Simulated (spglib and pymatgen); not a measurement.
```cif
data_C6Fe6O18
_chemical_formula_sum 'Fe6 C6 O18'
_space_group_name_H-M_alt 'R-3c :H'
_space_group_IT_number 167
_space_group_name_Hall '-R 3 2"c'
_cell_length_a 4.70023
_cell_length_b 4.70023
_cell_length_c 14.96730
_cell_angle_alpha 90.000
_cell_angle_beta 90.000
_cell_angle_gamma 120.000
loop_
_atom_site_label
_atom_site_type_symbol
_atom_site_symmetry_multiplicity
_atom_site_Wyckoff_symbol
_atom_site_fract_x
_atom_site_fract_y
_atom_site_fract_z
_atom_site_occupancy
Fe1 Fe 6 b 0.00000 0.00000 0.00000 1
C1 C 6 a 0.00000 0.00000 0.25000 1
O1 O 18 e 0.27452 0.27452 0.75000 1
```

Problem. List the strongest reflections for Cu Kα radiation (λ = 1.54184 Å).

Solution. Simulated powder pattern, Cu Kα, λ = 1.54184 Å (kinematic, ideal powder, no thermal factors, no anomalous dispersion; the 30 strongest lines at most, above 1 %, up to 2θ = 90°):

| 2θ (°) | d (Å) | I/Imax (%) | hkl |
|---|---|---|---|
| 24.90 | 3.576 | 37 | (0 1 -1 2) |
| 32.50 | 2.755 | 100 | (1 0 -1 4) |
| 38.30 | 2.350 | 22 | (1 1 -2 0) |
| 42.52 | 2.126 | 18 | (1 1 -2 3) |
| 46.23 | 1.964 | 21 | (2 0 -2 2) |
| 51.09 | 1.788 | 12 | (0 2 -2 4) |
| 53.57 | 1.711 | 31 | (1 1 -2 6) |
| 53.94 | 1.700 | 20 | (0 1 -1 8) |
| 60.49 | 1.530 | 2.1 | (2 1 -3 1) |
| 61.54 | 1.507 | 15 | (1 2 -3 2) |
| 65.61 | 1.423 | 12 | (2 1 -3 4) |
| 66.57 | 1.405 | 2.7 | (1 0 -1 10) |
| 68.07 | 1.377 | 4.6 | (2 0 -2 8) |
| 68.58 | 1.368 | 1.3 | (1 2 -3 5) |
| 69.21 | 1.358 | 2.6 | (1 1 -2 9) |
| 69.25 | 1.357 | 12 | (3 0 -3 0) |
| 76.35 | 1.247 | 3.8 | (0 0 0 12) |
| 79.49 | 1.206 | 3.5 | (0 2 -2 10) |
| 80.60 | 1.192 | 1.3 | (3 0 -3 6)+(0 3 -3 6) |
| 80.89 | 1.188 | 6.1 | (1 2 -3 8) |
| 82.00 | 1.175 | 2.4 | (2 2 -4 0) |
| 87.35 | 1.116 | 2.0 | (3 1 -4 2) |
| 88.81 | 1.102 | 3.7 | (1 1 -2 12) |

The structure is the DFT-relaxed one (GGA, GGA+U or r2SCAN) of Materials Project entry mp-18969. Worked out with spglib and pymatgen to 0.01 Å.
